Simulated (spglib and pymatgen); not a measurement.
This cell was written in a non-standard basis with a shifted origin.

```yaml
crystal:
  lattice:
    - [10.81535, 10.81535, 10.81535]
    - [5.40768, 5.40768, 0.00000]
    - [0.00000, 5.40768, 5.40768]
  atoms:
    - { symbol: Br, position: [0.48991, 0.57684, 0.44055] }
    - { symbol: Br, position: [0.01767, 0.04908, 0.91279] }
    - { symbol: Br, position: [0.01767, 0.52132, 0.91279] }
    - { symbol: Br, position: [0.48991, 0.57684, 0.96831] }
    - { symbol: Br, position: [0.48991, 0.04908, 0.96831] }
    - { symbol: Br, position: [0.01767, 0.52132, 0.44055] }
    - { symbol: Cs, position: [0.50379, 0.04908, 0.44055] }
    - { symbol: Cs, position: [0.00379, 0.04908, 0.44055] }
    - { symbol: Mo, position: [0.25379, 0.04908, 0.44055] }
```

Question: Reduce this cell to its standard setting and name the space group.

Answer: Cubic, point group m-3m, Pearson symbol cF36; the primitive cell holds 9 atoms. Sites, in one of the equivalent choices of origin:

Space group Fm-3m (No. 225); a = b = c = 10.8154 Å, α = β = γ = 90.00°

```csv
atom,site,symmetry,x,y,z
Cs,8c,-43m,0.2500,0.2500,0.2500
Mo,4a,m-3m,0.0000,0.0000,0.0000
Br,24e,4m.m,0.0000,0.0000,0.2361
```

Coordinates from mp-1207229 of the Materials Project (computed, not measured). By spglib and pymatgen, symprec 0.01 Å.
